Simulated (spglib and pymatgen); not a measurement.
The cell below is in an arbitrary setting: basis, origin, orientation and order of atoms are not standard.

```xyz
10
Lattice="1.8429 -16.1246 9.5648 5.6423 -10.2664 6.3411 -1.1645 -9.0477 9.7070" Properties=species:S:1:pos:R:3 pbc="T T T"
Ag     1.9413   -17.1147    13.6552
Cl     4.8750   -13.7185     9.5721
Cl     2.0519    -8.5649     6.4364
Cl     4.3266   -18.2283    14.4427
Cl     5.1983   -26.2674    19.2087
Cl     5.8145   -21.7296    14.3724
Cl     2.9953   -16.6168    11.1670
Rb     2.4020   -21.1459    16.0464
Rb     1.4806   -13.0835    11.2640
Sm     2.8627   -25.1770    18.4376
```

### Question
Find the space group, the conventional cell and the occupied Wyckoff positions.

### Answer
Cubic, point group m-3m, Pearson symbol cF40; the primitive cell holds 10 atoms. Sites, in one of the equivalent choices of origin:

Space group Fm-3m (No. 225); a = b = c = 10.876 Å, α = β = γ = 90.00°

```
atom  site  symmetry       x       y       z
----  ----  --------  ------  ------  ------
Rb      8c      -43m  0.2500  0.2500  0.2500
Sm      4a      m-3m  0.0000  0.0000  0.0000
Ag      4b      m-3m  0.5000  0.5000  0.5000
Cl     24e      4m.m  0.0000  0.0000  0.2474
```

Structure: Materials Project mp-1111725, relaxed with DFT. Analysis: spglib and pymatgen, 0.01 Å.
